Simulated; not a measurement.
CH6Si2, SMILES `C[Si][SiH3]` (lower singlet) (charge 0, multiplicity 1). This singlet lies 0.63 eV below the relaxed triplet at the level frozen-core CCSD(T)/cc-pVTZ // B3LYP-D3(BJ)/def2-TZVP.

Computed with BLYP/cc-pVTZ // B3LYP-D3(BJ)/def2-TZVP.

Input for the program:
```yaml
crystal:
  periodic: [false, false, false]
  atoms:
    - { symbol: C, position_ang: [1.652015, 0.074825, 0.249635] }
    - { symbol: Si, position_ang: [0.42305, -1.363531, 0.491794] }
    - { symbol: Si, position_ang: [-1.572651, -0.143956, -0.093512] }
    - { symbol: H, position_ang: [2.684486, -0.206914, 0.457114] }
    - { symbol: H, position_ang: [1.589561, 0.458242, -0.775789] }
    - { symbol: H, position_ang: [1.379832, 0.919621, 0.893474] }
    - { symbol: H, position_ang: [-1.391334, 1.287462, -0.463763] }
    - { symbol: H, position_ang: [-2.526178, -0.19881, 1.049901] }
    - { symbol: H, position_ang: [-2.238781, -0.826939, -1.237823] }
basis:
  gaussian: { orbitals: cc-pVTZ }
hamiltonian:
  xc: blyp
```

Output:

```
Functional definition: BLYP
1074 factors; their error is unknown
mean field evaluation 1: about -16877.8981 eV, gradient 6.6e1 eV
mean field evaluation 2: about -16848.9494 eV, gradient 1.1e2 eV
mean field evaluation 4: about -16888.1630 eV, gradient 7.0e0 eV
mean field evaluation 8: about -16888.3657 eV, gradient 1.5e-1 eV
mean field evaluation 16: about -16888.3148 eV, gradient 2.7e-4 eV
mean field -16888.31479245 eV, -620.6341213115 hartree, gradient 1.7e-5 eV, S^2 0.000000; 0 other end points of the search recorded, 0 dependent functions left out
reference -16888.31515076 eV, -620.6341344794 hartree; 20, 20 occupied and 162, 162 virtual orbitals, 1074 factors
Total energy: -16888.31515076 eV, -620.6341344794 hartree
```
